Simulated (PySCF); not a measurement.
These are B3LYP-D3(BJ)/def2-TZVP // PBE-D3(BJ)/def2-SVP (PySCF) values and carry that method's errors. Isolated molecules, 0 K electronic values unless said otherwise. One relaxed conformer stands for a flexible species; it need not be the lowest. B3LYP has the VWN-RPA correlation part, as in Gaussian. 

Reference species: [Zr(OCH3)4] (neutral, multiplicity 1).

The charge on the central atom (Mulliken) is 1.74 e and the HOMO–LUMO gap is 7.17 eV.

Changed species: [Zr(OCH3)(SH)3] (3 of 4 OCH3 replaced by SH; the reference has 0 of 4 OCH3 replaced by SH).

Give the shifts of the charge on the central atom (Mulliken) and HOMO–LUMO gap.

the charge on the central atom (Mulliken) drops by 0.51 e, to 1.23 e; the HOMO–LUMO gap falls by 2.00 eV, to 5.17 eV.
